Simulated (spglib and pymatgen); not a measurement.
Total pair distribution g(r) of the ideal crystal, all pairs weighted alike, broadened by a Gaussian of σ = 0.08 Å:

```
r (Å) | g(r)
      1.3 |  0.00
      1.4 |  0.01
      1.5 | ### 0.23
      1.6 | ############### 1.29
      1.7 | ########################### 2.30
      1.8 | ################## 1.56
      1.9 | ############ 0.99
      2.0 | ########## 0.88
      2.1 | ##### 0.39
      2.2 | ## 0.14
      2.3 |  0.02
      2.4 |  0.01
      2.5 | ## 0.13
      2.6 | ######## 0.68
      2.7 | ###################### 1.82
      2.8 | ############################## 2.54
      2.9 | ####################### 1.93
      3.0 | ############### 1.29
      3.1 | ########### 0.97
      3.2 | ######### 0.74
      3.3 | ####### 0.60
      3.4 | ######### 0.74
      3.5 | ############## 1.17
      3.6 | ################ 1.33
      3.7 | ############### 1.23
      3.8 | ############### 1.26
      3.9 | ############ 1.01
      4.0 | ###### 0.52
      4.1 | ##### 0.39
      4.2 | ######### 0.79
      4.3 | ############### 1.30
      4.4 | ################## 1.49
      4.5 | ############ 1.02
      4.6 | ####### 0.61
      4.7 | ########### 0.89
      4.8 | ############### 1.31
      4.9 | ############## 1.18
      5.0 | ########### 0.93
      5.1 | ########### 0.90
      5.2 | ############# 1.12
      5.3 | ############# 1.11
      5.4 | ############ 0.99
      5.5 | ############# 1.14
      5.6 | ############ 0.98
      5.7 | ######### 0.73
      5.8 | ############ 1.01
      5.9 | ############# 1.14
      6.0 | ########### 0.95
```

### Question
Which structure gives this pair distribution?
(A) Ba5V5O14, P-3m1 (No. 164), a = b = 5.8842 Å, c = 12.2844 Å, α = β = 90.00°, γ = 120.00°
(B) VBiO4, Pbcn (No. 60), a = 5.1089 Å, b = 12.0557 Å, c = 5.3716 Å, α = β = γ = 90.00°
(C) BaV3O8, P2₁/m (No. 11), a = 7.4434 Å, b = 5.5430 Å, c = 8.2454 Å, α = γ = 90.00°, β = 107.12°

### Answer
C, BaV3O8, P2₁/m (No. 11), a = 7.4434 Å, b = 5.5430 Å, c = 8.2454 Å, α = γ = 90.00°, β = 107.12°

Other candidates: VBiO4, DFT-relaxed, Materials Project mp-540864; Ba5V5O14, DFT-relaxed, Materials Project mp-19088.

Structure: Materials Project mp-29037, relaxed with DFT. Analysis: spglib and pymatgen, 0.01 Å.
